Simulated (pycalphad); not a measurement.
Computed with pycalphad from the COST 507 light-alloy database (1999), at 1 atm. These are 1990s assessments: newer ones move some temperatures and phases.

**Question.** How does the equilibrium phase assembly of Sn-0.18Al (at.%) change on cooling from 650 K to 300 K?

**Answer.** 
| T (K) | phases above | phases below |
|---|---|---|
| 504.8 | LIQUID | BCT_A5 + LIQUID |
| 504.6 | BCT_A5 + LIQUID | BCT_A5 |
| 389.5 | BCT_A5 | BCT_A5 + FCC_A1 |
Changes were sought between steps of 10 K, so a narrower field can be missed.

FCC_A1 is fcc; BCT_A5 is bct (Sn).
